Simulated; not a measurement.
System: Si₂H₄, charge -1, multiplicity 2. 
Geometry from a B3LYP-D3(BJ)/def2-TZVP optimisation:
```
Si
H 1 1.5210
H 1 1.5210 2 99.10
Si 1 2.3435 2 105.33 3 -108.76
H 4 1.5210 1 105.33 2 180.00
H 4 1.5210 5 99.10 1 -108.76
```
Charge -1, spin multiplicity 2.

Give the harmonic wavenumbers at B3LYP-D3(BJ)/def2-TZVP (finite differences of forces, unscaled).

199, 351, 396, 458, 672, 678, 931, 941, 1993, 1993, 2003, 2010 cm⁻¹. Zero-point energy 18.0 kcal/mol.

From these and the geometry, give the ideal-gas thermochemistry at 298.15 K and 1 atm (rigid rotor, harmonic oscillator).

Point group C2h, rotational symmetry number 2. Rotational constants 60.99, 5.592, 5.44 GHz. S(trans) 38.21, S(rot) 21.30, S(vib) 5.97, S(elec, spin only) 1.38, S 66.9 cal/(mol K). H(298) - H(0) 3.52 kcal/mol; G - E(el) 1.6 kcal/mol.
